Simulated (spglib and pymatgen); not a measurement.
Total pair distribution g(r) of the ideal crystal, all pairs weighted alike, broadened by a Gaussian of σ = 0.08 Å:

```
r (Å)  g(r)
-----  ----
2.1    0.00
2.2    0.03
2.3    0.55
2.4    1.96
2.5    1.77
2.6    1.71
2.7    1.43
2.8    0.29
2.9    0.16
3.0    0.92
3.1    1.30
3.2    1.51
3.3    3.44
3.4    3.05
3.5    1.47
3.6    0.58
3.7    0.43
3.8    1.15
3.9    1.19
4.0    0.91
4.1    0.99
4.2    0.68
4.3    0.81
4.4    0.69
4.5    0.50
4.6    0.53
4.7    0.23
4.8    0.40
4.9    0.90
5.0    0.95
5.1    0.81
5.2    0.90
5.3    1.34
5.4    1.87
5.5    1.49
5.6    0.96
5.7    1.05
5.8    1.35
5.9    0.88
6.0    0.54
```

Q: Pick the candidate that matches the pair distribution.
(A) K2NaAlP2, Ibam (No. 72), a = 6.6160 Å, b = 14.5737 Å, c = 6.2705 Å, α = β = γ = 90.00°
(B) K2LiAlP2, Ibam (No. 72), a = 6.1626 Å, b = 14.9119 Å, c = 6.1242 Å, α = β = γ = 90.00°
(C) K2LiAlF6, Fm-3m (No. 225), a = b = c = 7.9787 Å, α = β = γ = 90.00°

A: B, K2LiAlP2, Ibam (No. 72), a = 6.1626 Å, b = 14.9119 Å, c = 6.1242 Å, α = β = γ = 90.00°

Other candidates: K2NaAlP2, DFT-relaxed, Materials Project mp-9068; K2LiAlF6, DFT-relaxed, Materials Project mp-9839.

The structure is the DFT-relaxed one (GGA, GGA+U or r2SCAN) of Materials Project entry mp-6450. By spglib and pymatgen, symprec 0.01 Å.
